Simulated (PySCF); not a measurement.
Gas-phase reaction: 2 GeCl₂ + 3 H₂ → 2 GeH₃ + 4 Cl

Method: PySCF energies plus ideal-gas RRHO corrections (1 bar). † marks an energy on the PBE0/def2-TZVP geometry and frequencies; other levels use their own. CCSD(T) freezes the core. 6-31G* has spherical d functions here. Open shells (unrestricted): GeH₃ (multiplicity 2), Cl (multiplicity 2, electronic degeneracy 6); the rest are closed-shell singlets. Spin-orbit splitting is ignored; it lowers the true energy and changes the entropy of Cl. B3LYP is the form with VWN-RPA correlation. Ge: all electrons, no relativistic terms. GeH₃: computed as isolated molecules; such fragments, hydroxides, amides, oligomers or adducts are transient or little studied in the gas. CCSD(T) isn't extrapolated to the basis-set limit; its ΔH°(298 K) is 1078.2 kJ in def2-SVP and 1186.0 kJ in def2-TZVPP. The harmonic model lacks anharmonicity and excited electronic states, which grow with temperature; levels with a mode under 35 cm⁻¹ are left out.

| level | ΔE electronic, kJ | ΔH°(298 K), kJ | ΔS°(298 K), J/K | ΔG°(2000 K), kJ |
|---|---|---|---|---|
| B3LYP/6-31G* | 1210 | 1216 | 148 | 931 |
| B3LYP/def2-TZVP† | 1230 | 1238 | 150 | 949 |
| CCSD(T)/def2-SVP† | 1070 | 1078 | 150 | 789 |
| HF/6-31G* | 773 | 783 | 151 | 498 |
| PBE/def2-TZVP† | 1299 | 1307 | 150 | 1018 |
| PBE0/def2-SVP† | 1185 | 1194 | 150 | 904 |
| PBE0/def2-TZVP | 1227 | 1235 | 150 | 946 |
| LDA/def2-TZVP† | 1417 | 1425 | 150 | 1136 |
ΔH° is lowest at HF/6-31G* and highest at LDA/def2-TZVP†. No reference value is set beside these.
